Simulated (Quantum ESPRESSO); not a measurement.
Field gradients of SiO2 from a PBE PAW density (pw.x of a modified build of Quantum ESPRESSO, JTH datasets) with the all-electron reconstruction of Petrilli and co-workers. The input of pw.x:

```
&CONTROL
  calculation = 'scf'
  prefix = 'x'
  pseudo_dir = './pseudo'
  outdir = './out'
  tprnfor = .true.
/
&SYSTEM
  ibrav = 0
  nat = 12
  ntyp = 2
  ecutwfc = 45
  ecutrho = 180
  occupations = 'fixed'
  nbnd = 36
/
&ELECTRONS
  conv_thr = 1e-11
/
ATOMIC_SPECIES
Si 28.085 Si.GGA_PBE-JTH.UPF
O 15.999 O.GGA_PBE-JTH.UPF
CELL_PARAMETERS angstrom
    8.277060000000     0.000000000000     0.000000000000
    0.000000000000     4.404340000000     2.481015000000
    0.000000000000    -4.404340000000     2.481015000000
ATOMIC_POSITIONS crystal
Si     0.937330000000     0.668680000000     0.340240000000
Si     0.062670000000     0.340240000000     0.668680000000
Si     0.562670000000     0.668680000000     0.340240000000
Si     0.437330000000     0.340240000000     0.668680000000
O      0.000000000000     0.603420000000     0.603420000000
O      0.500000000000     0.603420000000     0.603420000000
O      0.543320000000     0.031930000000     0.465330000000
O      0.456680000000     0.465330000000     0.031930000000
O      0.956680000000     0.031930000000     0.465330000000
O      0.043320000000     0.465330000000     0.031930000000
O      0.250000000000     0.261230000000     0.573610000000
O      0.750000000000     0.573610000000     0.261230000000
K_POINTS automatic
3 5 5 0 0 0
```
The geometry is a computed Materials Project entry, not a measured one. It is SiO2 in Ama2; whether this form has been observed was not checked. Stability against distortions was not tested. Forces on the atoms reach 0.14 eV/Å at this level.

Vzz is the sum of three terms, each taken along its main axis: the smooth valence density, the ions (nucleus and frozen core) with the augmentation charges of all other spheres, and the all-electron minus smooth density in the atom's own sphere. The split hangs on the datasets.  Cores are frozen. Against all-electron runs on small test molecules, this scheme's |Vzz| missed by −2 to +6 % on O.

| site | smooth valence density | ions and other spheres | own sphere | Vzz (a.u.) |
|---|---|---|---|---|
| O1 (atoms 5, 6) | -0.438 | 0.680 | (withheld) | (withheld) |
| O2 (atoms 7, 8, 9, 10) | -0.441 | 0.686 | (withheld) | (withheld) |
| O3 (atoms 11, 12) | -0.456 | 0.703 | (withheld) | (withheld) |

Q: What belongs in the gaps?

A: 
- O1 (atoms 5, 6), own sphere: 0.678
- O1 (atoms 5, 6), Vzz (a.u.): 0.919
- O2 (atoms 7, 8, 9, 10), own sphere: 0.687
- O2 (atoms 7, 8, 9, 10), Vzz (a.u.): 0.933
- O3 (atoms 11, 12), own sphere: 0.691
- O3 (atoms 11, 12), Vzz (a.u.): 0.938
